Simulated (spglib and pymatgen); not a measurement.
Space group Cm (No. 8); a = 7.5715 Å, b = 7.5723 Å, c = 5.3508 Å, α = γ = 90.00°, β = 134.57°

```json
[
 {"atom": "Ce", "site": "2a", "symmetry": "m", "x": "0.2508", "y": "0.5000", "z": "0.5011"},
 {"atom": "Nd", "site": "2a", "symmetry": "m", "x": "0.2475", "y": "0.0000", "z": "0.4978"},
 {"atom": "Al", "site": "4b", "symmetry": "1", "x": "0.2500", "y": "0.2502", "z": "0.0000"},
 {"atom": "O", "site": "4b", "symmetry": "1", "x": "0.0016", "y": "0.2125", "z": "0.0030"},
 {"atom": "O", "site": "4b", "symmetry": "1", "x": "0.0009", "y": "0.2331", "z": "0.5001"},
 {"atom": "O", "site": "2a", "symmetry": "m", "x": "0.1956", "y": "0.5000", "z": "0.9657"},
 {"atom": "O", "site": "2a", "symmetry": "m", "x": "0.3012", "y": "0.0000", "z": "0.0292"}
]
```

Question: Do the factor-group analysis of the Γ-point phonons.

Answer: Point group m, 10 atoms in the primitive cell, 30 modes. Γ = 17A' + 13A''. Acoustic: 2A' + A''. IR active: 15A' + 12A''. Raman active: 15A' + 12A''. Silent: none. (Labels as in phonopy's character tables, standard setting.)

The structure is the DFT-relaxed one (GGA, GGA+U or r2SCAN) of Materials Project entry mp-1226589. Worked out with spglib and pymatgen to 0.01 Å.
